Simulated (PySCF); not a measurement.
Gas-phase reaction: TiCl4 + 4 ClF → TiF4 + 4 Cl2

Computed with PySCF and rigid-rotor harmonic-oscillator thermochemistry at 1 bar. † marks an energy on the PBE0/def2-TZVP geometry and frequencies; other levels use their own. MP2 and CCSD(T) freeze the core. 6-31G* has spherical d functions here. All species are closed-shell singlets. B3LYP is the form with VWN-RPA correlation. MP2 isn't extrapolated to the basis-set limit; its ΔH°(298 K) is -571.4 kJ in def2-SVP and -563.5 kJ in def2-TZVPP. CCSD(T) isn't extrapolated to the basis-set limit. The harmonic model lacks anharmonicity and excited electronic states, which grow with temperature; levels with a mode under 35 cm⁻¹ are left out. Soft modes under 120 cm⁻¹ make the harmonic entropy rough for TiCl4. Warning, large T1 diagnostic: TiCl4, TiF4 (CCSD(T)/def2-SVP†).

```json
[
 {"level": "B3LYP/def2-TZVP†", "ΔE electronic, kJ": "-583", "ΔH°(298 K), kJ": "-582", "ΔS°(298 K), J/K": "-26", "ΔG°(2500 K), kJ": "-511"},
 {"level": "CCSD(T)/def2-SVP†", "ΔE electronic, kJ": "-572", "ΔH°(298 K), kJ": "-570", "ΔS°(298 K), J/K": "-26", "ΔG°(2500 K), kJ": "-499"},
 {"level": "HF/6-31G*", "ΔE electronic, kJ": "-659", "ΔH°(298 K), kJ": "-658", "ΔS°(298 K), J/K": "-27", "ΔG°(2500 K), kJ": "-584"},
 {"level": "M06-2X/def2-TZVP†", "ΔE electronic, kJ": "-573", "ΔH°(298 K), kJ": "-572", "ΔS°(298 K), J/K": "-26", "ΔG°(2500 K), kJ": "-501"},
 {"level": "MP2/def2-SVP†", "ΔE electronic, kJ": "-573", "ΔH°(298 K), kJ": "-571", "ΔS°(298 K), J/K": "-26", "ΔG°(2500 K), kJ": "-501"},
 {"level": "MP2/def2-TZVPP†", "ΔE electronic, kJ": "-565", "ΔH°(298 K), kJ": "-563", "ΔS°(298 K), J/K": "-26", "ΔG°(2500 K), kJ": "-493"},
 {"level": "PBE/def2-SVP", "ΔE electronic, kJ": "-581", "ΔH°(298 K), kJ": "-579", "ΔS°(298 K), J/K": "-25", "ΔG°(2500 K), kJ": "-510"},
 {"level": "PBE0/def2-TZVP", "ΔE electronic, kJ": "-586", "ΔH°(298 K), kJ": "-585", "ΔS°(298 K), J/K": "-26", "ΔG°(2500 K), kJ": "-514"},
 {"level": "r2SCAN/def2-TZVP†", "ΔE electronic, kJ": "-578", "ΔH°(298 K), kJ": "-576", "ΔS°(298 K), J/K": "-26", "ΔG°(2500 K), kJ": "-505"},
 {"level": "LDA/def2-TZVP†", "ΔE electronic, kJ": "-576", "ΔH°(298 K), kJ": "-574", "ΔS°(298 K), J/K": "-26", "ΔG°(2500 K), kJ": "-503"},
 {"level": "ωB97X-V/def2-TZVP†", "ΔE electronic, kJ": "-591", "ΔH°(298 K), kJ": "-590", "ΔS°(298 K), J/K": "-26", "ΔG°(2500 K), kJ": "-519"}
]
```
ΔH° is lowest at HF/6-31G* and highest at MP2/def2-TZVPP†. No reference value is set beside these.
